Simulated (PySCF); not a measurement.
Gas-phase reaction: AlH₃ + 2 HCl ⇌ AlHCl₂ + 4 H

Computed with PySCF (xtb for GFN2) and rigid-rotor harmonic-oscillator thermochemistry at 1 bar. † marks an energy on the PBE0/def2-TZVP geometry and frequencies; other levels use their own. CCSD(T) freezes the core. Open shells (unrestricted): H (multiplicity 2); the rest are closed-shell singlets. GFN2 has no spin-polarisation term. B3LYP is the form with VWN-RPA correlation. AlH₃, AlHCl₂: computed as isolated molecules; such fragments, hydroxides, amides, oligomers or adducts are transient or little studied in the gas. CCSD(T) isn't extrapolated to the basis-set limit; its ΔH°(298 K) is 535.4 kJ in def2-SVP and 569.2 kJ in def2-TZVPP. The harmonic model lacks anharmonicity and excited electronic states, which grow with temperature; levels with a mode under 35 cm⁻¹ are left out.

ΔH° and ΔS° at 298 K: B3LYP/def2-TZVP† 582 kJ, 166 J/K; CCSD(T)/def2-SVP† 535 kJ, 166 J/K; CCSD(T)/def2-TZVPP† 569 kJ, 166 J/K; GFN2-xTB 734 kJ, 168 J/K; HF/def2-TZVP† 368 kJ, 166 J/K.

**Question.** With the heat capacities included, give log10 K (1 bar) at 500, 800, 1000, 1800, 2500 K from B3LYP/def2-TZVP†, CCSD(T)/def2-SVP†, CCSD(T)/def2-TZVPP†, GFN2-xTB, HF/def2-TZVP†.

**Answer.** 
```
T (K)  B3LYP/def2-TZVP†  CCSD(T)/def2-SVP†  CCSD(T)/def2-TZVPP†  GFN2-xTB  HF/def2-TZVP†
-----  ----------------  -----------------  -------------------  --------  -------------
500               -51.8              -47.0                -50.5     -67.6          -29.5
800               -28.5              -25.5                -27.7     -38.4          -14.5
1000              -20.6              -18.2                -20.0     -28.5           -9.4
1800               -6.3               -5.0                 -6.0     -10.7           -0.1
2500               -1.2               -0.2                 -0.9      -4.4            3.3
```
